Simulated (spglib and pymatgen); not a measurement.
Space group P4/mbm (No. 127); a = b = 7.128 Å, c = 4.182 Å, α = β = γ = 90.00°

```
atom  site  symmetry       x       y       z
----  ----  --------  ------  ------  ------
Ho      4h      m.2m  0.1783  0.3217  0.5000
Mg      2a     4/m..  0.0000  0.0000  0.0000
Si      4g      m.2m  0.3820  0.1180  0.0000
```

Problem. Expand the sites to the full conventional cell.

Solution. 10 atoms, in fractional coordinates:

| atom | x | y | z |
|---|---|---|---|
| Ho | 0.1783 | 0.3217 | 0.5000 |
| Ho | 0.3217 | 0.8217 | 0.5000 |
| Ho | 0.6783 | 0.1783 | 0.5000 |
| Ho | 0.8217 | 0.6783 | 0.5000 |
| Mg | 0.0000 | 0.0000 | 0.0000 |
| Mg | 0.5000 | 0.5000 | 0.0000 |
| Si | 0.1180 | 0.6180 | 0.0000 |
| Si | 0.3820 | 0.1180 | 0.0000 |
| Si | 0.6180 | 0.8820 | 0.0000 |
| Si | 0.8820 | 0.3820 | 0.0000 |

Structure: Materials Project mp-1205678, relaxed with DFT. Worked out with spglib and pymatgen to 0.01 Å.
